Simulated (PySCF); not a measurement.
Gas-phase reaction: 2 SiH2(NH2)2 + 2 Si2N → 3 N2 + 6 SiH2

Method: PySCF energies (xtb for GFN2) plus ideal-gas RRHO corrections (1 bar). † marks an energy on the PBE0/def2-TZVP geometry and frequencies; other levels use their own. 6-31G* has spherical d functions here. Open shells (unrestricted): Si2N (multiplicity 2); the rest are closed-shell singlets. GFN2 has no spin-polarisation term. Spin-orbit splitting is ignored; it lowers the true energy and changes the entropy of Si2N. B3LYP is the form with VWN-RPA correlation. SiH2(NH2)2: computed as isolated molecules; such fragments, hydroxides, amides, oligomers or adducts are transient or little studied in the gas.

```
level               ΔH°(298 K), kJ
------------------  --------------
B3LYP/6-31G*                   ___
GFN2-xTB                      1389
PBE/def2-SVP                  1125
r2SCAN/def2-TZVP†              ___
ωB97M-V/def2-TZVP†             ___
ωB97X-V/def2-TZVP†            1096
```

Problem. What belongs in the gaps?

Solution. 
- B3LYP/6-31G*, ΔH°(298 K), kJ: 1021
- r2SCAN/def2-TZVP†, ΔH°(298 K), kJ: 1277
- ωB97M-V/def2-TZVP†, ΔH°(298 K), kJ: 1106
